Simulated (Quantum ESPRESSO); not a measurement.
# VSnO4: parallel moments in the primitive cell, part 2 of 2

Aim: the moments that VSnO4 holds when they start parallel.

Quantum ESPRESSO 7.5; PBE; plane waves with GBRV 1.5 PBE potentials, no spin-orbit coupling.

So far, absolute magnetization (μB): step 2 (run 1, typed as ferro +) 1.20.

### Step 3. Start 2: no spin polarisation

The input, pw.py:

```python
from ase import Atoms
from ase.calculators.espresso import Espresso, EspressoProfile

atoms = Atoms(['V', 'Sn', 'O', 'O', 'O', 'O'],
    cell=[[3.24385213, -3.26568217, 0.0],
         [3.24385213, 3.26568217, 0.0],
         [0.0, 0.0, 3.11073166]],
    scaled_positions=[[0.5, 0.5, 0.0],
         [0.0, 0.0, 0.5],
         [0.79200644, 0.79200644, 0.0],
         [0.20799356, 0.20799356, 0.0],
         [0.3138797, 0.6861203, 0.5],
         [0.6861203, 0.3138797, 0.5]],
    pbc=True)
input_data = {
    'control': {'calculation': 'scf', 'prefix': 'pwscf', 'outdir': './tmp', 'disk_io': 'nowf', 'tprnfor': True, 'tstress': True},
    'system': {'ecutwfc': 40.0, 'ecutrho': 280.0, 'nbnd': 52, 'occupations': 'smearing', 'smearing': 'fd', 'degauss': 0.00367493},
    'electrons': {'conv_thr': 6e-07, 'electron_maxstep': 150, 'mixing_beta': 0.7},
}
atoms.calc = Espresso(
    profile=EspressoProfile(command='mpirun -n 2 pw.x -nk 2', pseudo_dir='pseudo'),
    pseudopotentials={'V': 'v_pbe_v1.4.uspp.F.UPF', 'O': 'o_pbe_v1.2.uspp.F.UPF', 'Sn': 'sn_pbe_v1.4.uspp.F.UPF'},
    input_data=input_data,
    kpts=(8, 8, 8),
    koffset=(0, 0, 0))
energy = atoms.get_potential_energy(force_consistent=True)
print(f'free energy: {energy:.6f} eV')
```

Run with:

```bash
$ OMP_NUM_THREADS=1 python3 pw.py > pw.log
```

The program printed:

```text
[banner, memory and clock lines left out]
free energy: -5901.499080 eV

--- espresso.pwo ---
Program PWSCF v.7.5 starts

Warning: card &CELL ignored
Warning: card &FCP ignored
Warning: card &RISM ignored

     Message from routine setup:
     using ibrav=0 with symmetry is DISCOURAGED, use correct ibrav instead

     bravais-lattice index     =            0
     lattice parameter (alat)  =       8.6983  a.u.
     unit-cell volume          =     444.7583 (a.u.)^3
     number of atoms/cell      =            6
     number of atomic types    =            3
     number of electrons       =        51.00
     number of Kohn-Sham states=           52
     kinetic-energy cutoff     =      40.0000  Ry
     charge density cutoff     =     280.0000  Ry
     scf convergence threshold =      6.0E-07
     mixing beta               =       0.7000
     number of iterations used =            8  plain     mixing
     Exchange-correlation= SLA  PW   PBE  PBE
                           (   1   4   3   4   0   0   0)

     celldm(1)=   8.698337  celldm(2)=   0.000000  celldm(3)=   0.000000
     celldm(4)=   0.000000  celldm(5)=   0.000000  celldm(6)=   0.000000

     crystal axes: (cart. coord. in units of alat)
               a(1) = (   0.704732  -0.709474   0.000000 )
               a(2) = (   0.704732   0.709474   0.000000 )
               a(3) = (   0.000000   0.000000   0.675811 )

     reciprocal axes: (cart. coord. in units 2 pi/alat)
               b(1) = (  0.709490 -0.704747  0.000000 )
               b(2) = (  0.709490  0.704747 -0.000000 )
               b(3) = ( -0.000000  0.000000  1.479704 )

     PseudoPot. # 1 for V  read from file:
     v_pbe_v1.4.uspp.F.UPF
     Pseudo is Ultrasoft + core correction, Zval = 13.0

     PseudoPot. # 2 for Sn read from file:
     sn_pbe_v1.4.uspp.F.UPF
     Pseudo is Ultrasoft + core correction, Zval = 14.0

     PseudoPot. # 3 for O  read from file:
     o_pbe_v1.2.uspp.F.UPF
     Pseudo is Ultrasoft + core correction, Zval =  6.0

     atomic species   valence    mass     pseudopotential
     V                13.00    50.94150     V ( 1.00)
     Sn               14.00   118.71000     Sn( 1.00)
     O                 6.00    15.99900     O ( 1.00)

      8 Sym. Ops., with inversion, found

   Cartesian axes

     site n.     atom                  positions (alat units)
         1        V      tau(   1) = (   0.7047315   0.0000000   0.0000000  )
         2        Sn     tau(   2) = (   0.0000000   0.0000000   0.3379054  )
         3        O      tau(   3) = (   1.1163038   0.0000000   0.0000000  )
         4        O      tau(   4) = (   0.2931592  -0.0000000   0.0000000  )
         5        O      tau(   5) = (   0.7047315   0.2640951   0.3379054  )
         6        O      tau(   6) = (   0.7047315  -0.2640951   0.3379054  )

     number of k points=   105  Fermi-Dirac smearing, width (Ry)=  0.0037

     Number of k-points >= 100: set verbosity='high' to print them.

     Dense  grid:    35123 G-vectors     FFT dimensions: (  48,  48,  32)

     Smooth grid:    15207 G-vectors     FFT dimensions: (  36,  36,  24)

     Check: negative core charge=   -0.000004

     Initial potential from superposition of free atoms

     starting charge      49.9987, renormalised to      51.0000

     negative rho (up, down):  1.360E-03 0.000E+00
     Starting wfcs are   35 randomized atomic wfcs +   17 random wfcs

     Self-consistent Calculation

     iteration #  1     ecut=    40.00 Ry     beta= 0.70
     Davidson diagonalization with overlap
     ethr =  1.00E-02,  avg # of iterations =  7.5

     negative rho (up, down):  2.483E-03 0.000E+00

     total energy              =    -431.20957597 Ry
     estimated scf accuracy    <       3.98630460 Ry

     iteration #  2     ecut=    40.00 Ry     beta= 0.70
     Davidson diagonalization with overlap
     ethr =  7.82E-03,  avg # of iterations =  2.1

     negative rho (up, down):  1.107E-03 0.000E+00

     total energy              =    -428.11145827 Ry
     estimated scf accuracy    <      60.99481458 Ry

     [... further iterations left out ...]

     iteration #  9     ecut=    40.00 Ry     beta= 0.70
     Davidson diagonalization with overlap
     ethr =  5.05E-08,  avg # of iterations =  2.0

     negative rho (up, down):  1.765E-03 0.000E+00

     total energy              =    -433.75221952 Ry
     estimated scf accuracy    <       0.00000366 Ry

     iteration # 10     ecut=    40.00 Ry     beta= 0.70
     Davidson diagonalization with overlap
     ethr =  7.18E-09,  avg # of iterations =  1.6

     negative rho (up, down):  1.764E-03 0.000E+00

     End of self-consistent calculation

     Number of k-points >= 100: set verbosity='high' to print the bands.

     the Fermi energy is    11.3826 ev

!    total energy              =    -433.75221995 Ry
     estimated scf accuracy    <       0.00000037 Ry
     smearing contrib. (-TS)   =      -0.00363449 Ry
     internal energy E=F+TS    =    -433.74858546 Ry

     The total energy is F=E-TS. E is the sum of the following terms:
     one-electron contribution =    -145.50758727 Ry
     hartree contribution      =     105.57241198 Ry
     xc contribution           =     -92.04112325 Ry
     ewald contribution        =    -301.77228692 Ry

     convergence has been achieved in  10 iterations

     negative rho (up, down):  1.764E-03 0.000E+00

     Forces acting on atoms (cartesian axes, Ry/au):

     atom    1 type  1   force =     0.00000000    0.00000000    0.00000000
     atom    2 type  2   force =     0.00000000    0.00000000    0.00000000
     atom    3 type  3   force =    -0.01024886    0.00000000    0.00000000
     atom    4 type  3   force =     0.01024886   -0.00000000    0.00000000
     atom    5 type  3   force =    -0.00000000   -0.01033108    0.00000000
     atom    6 type  3   force =     0.00000000    0.01033108    0.00000000

     Total force =     0.020580     Total SCF correction =     0.001137

     Computing stress (Cartesian axis) and pressure

     negative rho (up, down):  1.764E-03 0.000E+00
          total   stress  (Ry/bohr**3)                   (kbar)     P=       55.24
   0.00042230   0.00000000   0.00000000           62.12        0.00        0.00
   0.00000000   0.00055630   0.00000000            0.00       81.83        0.00
   0.00000000   0.00000000   0.00014801            0.00        0.00       21.77
```

It took 80 s on 2 MPI ranks of Arm Neoverse V2, shared host; peak memory 0.43 GiB; 2.6 min of CPU time.

Read from the output:

```yaml
smearing_term_ts: 0.04945 eV
pressure: 5.524 GPa
final_state: non-magnetic (no spin polarisation)
```

### Step 4. An input with a fault

As a test, an input with a fault in it is run.

The input, pw.in:

```
&CONTROL
  calculation = 'scf'
  prefix = 'pwscf'
  outdir = './tmp'
  pseudo_dir = './pseudo'
  disk_io = 'nowf'
  tprnfor = .true.
  tstress = .true.
/
&SYSTEM
  ibrav = 0
  nat = 6
  ntyp = 3
  ecutwfc = 40
  ecutrho = 280
  nbnd = 53
  occupations = 'smearing'
  smearing = 'fd'
  degauss = 0.00367493
  nspin = 2
  starting_magnetization(1) = 0.1538
  starting_magnetization(2) = 0
  starting_magnetization(3) = 0
/
&ELECTRONS
  conv_thr = 6d-07
  electron_maxstep = 2
  mixing_beta = 0.7
/
ATOMIC_SPECIES
V      50.9415 v_pbe_v1.4.uspp.F.UPF
Sn    118.7100 sn_pbe_v1.4.uspp.F.UPF
O      15.9990 o_pbe_v1.2.uspp.F.UPF
CELL_PARAMETERS angstrom
   3.2438521300   -3.2656821662    0.0000000000
   3.2438521300    3.2656821662    0.0000000000
   0.0000000000    0.0000000000    3.1107316552
ATOMIC_POSITIONS crystal
V       0.5000000000    0.5000000000    0.0000000000
Sn      0.0000000000    0.0000000000    0.5000000000
O       0.7920064400    0.7920064400    0.0000000000
O       0.2079935600    0.2079935600    0.0000000000
O       0.3138797000    0.6861203000    0.5000000000
O       0.6861203000    0.3138797000    0.5000000000
K_POINTS automatic
8 8 8 0 0 0
```

Run with:

```bash
$ OMP_NUM_THREADS=1 mpirun -n 2 pw.x -nk 2 -in pw.in > pw.out
```

The program printed:

```text
     [... lines left out ...]
Program PWSCF v.7.5 starts
     [... lines left out ...]
     number of atoms/cell      =            6
     [... lines left out ...]
     number of electrons       =        51.00
     number of Kohn-Sham states=           53
     kinetic-energy cutoff     =      40.0000  Ry
     charge density cutoff     =     280.0000  Ry
     scf convergence threshold =      6.0E-07
     [... lines left out ...]
      8 Sym. Ops., with inversion, found
     [... lines left out ...]
     number of k points=   105  Fermi-Dirac smearing, width (Ry)=  0.0037
     [... lines left out ...]
     iteration #  2     ecut=    40.00 Ry     beta= 0.70
     [... lines left out ...]
     estimated scf accuracy    <      57.86373345 Ry
     total magnetization       =     0.10 Bohr mag/cell
     absolute magnetization    =     0.11 Bohr mag/cell
     [... lines left out ...]
     convergence NOT achieved after   2 iterations: stopping
[key lines of the parts left out:]
total energy              =    -428.12889659 Ry
```

Wall time 43 s (2 MPI ranks); peak memory 0.52 GiB.

No converged result was reached; the numbers in the log don't describe the system.

The fault put into the input: too few SCF iterations.

### Step 5. Ranking

An order is kept where moments of 0.15 μB or more survive with the typed signs; meshes match where a doubled cell samples the same k points as the first cell.

Orders:

```
               start    final state  typed order kept  energy over the lowest (meV a seeded atom)  largest site moment (μB)  net moment (μB a cell of the first run)  mesh matched  CPU time (s)
             ferro +  ferromagnetic               yes                                           0                    0.8028                                        1           yes         328.2
no spin polarisation   non-magnetic                 -                                       278.8                         0                                        0           yes         158.5
```

### Step 6. Outcome

```json
{
  "state found": "ferromagnetic (from ferro +)",
  "largest site moment": "0.803 μB",
  "state without moments": "279 meV a seeded atom higher"
}
```

No opposed start was run, so this says nothing of the order that the crystal takes. No Hubbard term acts here. In such compounds local and semilocal functionals without one often delocalise the d electrons, and can shrink or lose moments and miss the size, sign and order of the couplings. The smearing term is large for its width, so states at the Fermi level are partly filled: at this level the cell is a metal or has a gap of a few widths at most.

[Logs and program files are shortened in this print: banners, set-up blocks, solver, clock and traceback lines can be left out without a mark of their own.]

[Logs are printed without paths, hosts, clocks, repeated set-up lines and the standing remarks that a program may print on its own settings, such as how far it seeks lower states.]

[Hosts, paths, dates, database ids (printed as entryN), source tags and the programs' standing remarks are cut or masked in the printed files.]

[Where a cell is said to come from a database of computed structures, the database is the Materials Project.]
